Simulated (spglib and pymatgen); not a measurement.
The cell below is in an arbitrary setting: basis, origin, orientation and order of atoms are not standard.

```cif
data_Er4O12Zr3
_chemical_formula_sum 'Er4 O12 Zr3'
_space_group_name_H-M_alt 'P 1'
_space_group_IT_number 1
_cell_length_a 8.23934
_cell_length_b 11.52808
_cell_length_c 6.32000
_cell_angle_alpha 122.873
_cell_angle_beta 129.284
_cell_angle_gamma 31.890
loop_
_space_group_symop_operation_xyz
  'x, y, z'
loop_
_atom_site_label
_atom_site_type_symbol
_atom_site_fract_x
_atom_site_fract_y
_atom_site_fract_z
_atom_site_occupancy
Er1 Er 0.06638 0.73825 0.17523 1
Er2 Er 0.40458 0.65485 0.86643 1
Er3 Er 0.89718 0.43225 0.53463 1
Er4 Er 0.23538 0.34885 0.22583 1
O1 O 0.53958 0.96375 0.09153 1
O2 O 0.55698 0.45875 0.10343 1
O3 O 0.07048 0.01335 0.91253 1
O4 O 0.17028 0.45745 0.94683 1
O5 O 0.76218 0.12335 0.30953 1
O6 O 0.74478 0.62835 0.29763 1
O7 O 0.89518 0.35905 0.82913 1
O8 O 0.40658 0.72805 0.57193 1
O9 O 0.13148 0.62965 0.45423 1
O10 O 0.89778 0.87055 0.84523 1
O11 O 0.40398 0.21655 0.55583 1
O12 O 0.23128 0.07375 0.48853 1
Zr1 Zr 0.62808 0.89325 0.42333 1
Zr2 Zr 0.67368 0.19385 0.97773 1
Zr3 Zr 0.15088 0.04355 0.70053 1
```

Q: Determine the space group and list the independent atoms.

A: Triclinic, point group -1, Pearson symbol aP19; the primitive cell holds 19 atoms. Sites, in one of the equivalent choices of origin:

Space group P-1 (No. 2); a = 6.284 Å, b = 6.320 Å, c = 6.472 Å, α = 99.81°, β = 98.75°, γ = 99.53°

| atom | site | symmetry | x | y | z |
|---|---|---|---|---|---|
| Er | 2i | 1 | 0.6113 | 0.3009 | 0.1350 |
| Er | 2i | 1 | 0.3053 | 0.1355 | 0.6102 |
| Zr | 1a | -1 | 0.0000 | 0.0000 | 0.0000 |
| Zr | 2i | 1 | 0.1503 | 0.6041 | 0.3269 |
| O | 2i | 1 | 0.9698 | 0.3226 | 0.1106 |
| O | 2i | 1 | 0.3155 | 0.0688 | 0.9402 |
| O | 2i | 1 | 0.0798 | 0.9179 | 0.3089 |
| O | 2i | 1 | 0.5861 | 0.1870 | 0.4333 |
| O | 2i | 1 | 0.1730 | 0.4292 | 0.5739 |
| O | 2i | 1 | 0.4152 | 0.5816 | 0.1787 |

Structure: Materials Project mp-1225650, relaxed with DFT. Worked out with spglib and pymatgen to 0.01 Å.
